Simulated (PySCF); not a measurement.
Gas-phase reaction: 2 BHCl₂ + B₂H₆ = 4 BCl + 4 H₂

Computed with PySCF and rigid-rotor harmonic-oscillator thermochemistry at 1 bar. † marks an energy on the PBE0/def2-TZVP geometry and frequencies. All species are closed-shell singlets.

PBE/def2-TZVP† gives ΔH°(298 K) = 1264 kJ.

Question: What do LDA/def2-TZVP†, M06-2X/def2-TZVP†, r2SCAN/def2-TZVP† give?

Answer: LDA/def2-TZVP†: 1462 kJ; M06-2X/def2-TZVP†: 1233 kJ; r2SCAN/def2-TZVP†: 1293 kJ. For scale, ΔH°(298 K) is 1264 kJ at this level, 1211 kJ at ωB97M-V/def2-TZVP†, and runs from 1127 to 1462 kJ over the 20 levels computed.
